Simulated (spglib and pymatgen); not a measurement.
Space group C2/c (No. 15); a = 6.807 Å, b = 9.058 Å, c = 7.206 Å, α = γ = 90.00°, β = 113.56°

```json
[
 {"atom": "Ca", "site": "4e", "symmetry": "2", "x": "0.0000", "y": "0.6683", "z": "0.2500"},
 {"atom": "Mg", "site": "4a", "symmetry": "-1", "x": "0.0000", "y": "0.0000", "z": "0.0000"},
 {"atom": "As", "site": "4e", "symmetry": "2", "x": "0.0000", "y": "0.3218", "z": "0.2500"},
 {"atom": "O", "site": "8f", "symmetry": "1", "x": "0.3207", "y": "0.0598", "z": "0.5783"},
 {"atom": "O", "site": "8f", "symmetry": "1", "x": "0.1130", "y": "0.2151", "z": "0.1197"},
 {"atom": "F", "site": "4e", "symmetry": "2", "x": "0.0000", "y": "0.0817", "z": "0.7500"}
]
```

Generate every atomic position in the conventional cell.

32 atoms, in fractional coordinates:

```csv
atom,x,y,z
Ca,0.0000,0.3317,0.7500
Ca,0.0000,0.6683,0.2500
Ca,0.5000,0.1683,0.2500
Ca,0.5000,0.8317,0.7500
Mg,0.0000,0.0000,0.0000
Mg,0.0000,0.0000,0.5000
Mg,0.5000,0.5000,0.0000
Mg,0.5000,0.5000,0.5000
As,0.0000,0.3218,0.2500
As,0.0000,0.6782,0.7500
As,0.5000,0.1782,0.7500
As,0.5000,0.8218,0.2500
O,0.1793,0.4402,0.4217
O,0.1793,0.5598,0.9217
O,0.3207,0.0598,0.5783
O,0.3207,0.9402,0.0783
O,0.6793,0.0598,0.9217
O,0.6793,0.9402,0.4217
O,0.8207,0.4402,0.0783
O,0.8207,0.5598,0.5783
O,0.1130,0.2151,0.1197
O,0.1130,0.7849,0.6197
O,0.3870,0.2849,0.8803
O,0.3870,0.7151,0.3803
O,0.6130,0.2849,0.6197
O,0.6130,0.7151,0.1197
O,0.8870,0.2151,0.3803
O,0.8870,0.7849,0.8803
F,0.0000,0.0817,0.7500
F,0.0000,0.9183,0.2500
F,0.5000,0.4183,0.2500
F,0.5000,0.5817,0.7500
```

The structure is the DFT-relaxed one (GGA, GGA+U or r2SCAN) of Materials Project entry mp-7035. Analysis: spglib and pymatgen, 0.01 Å.
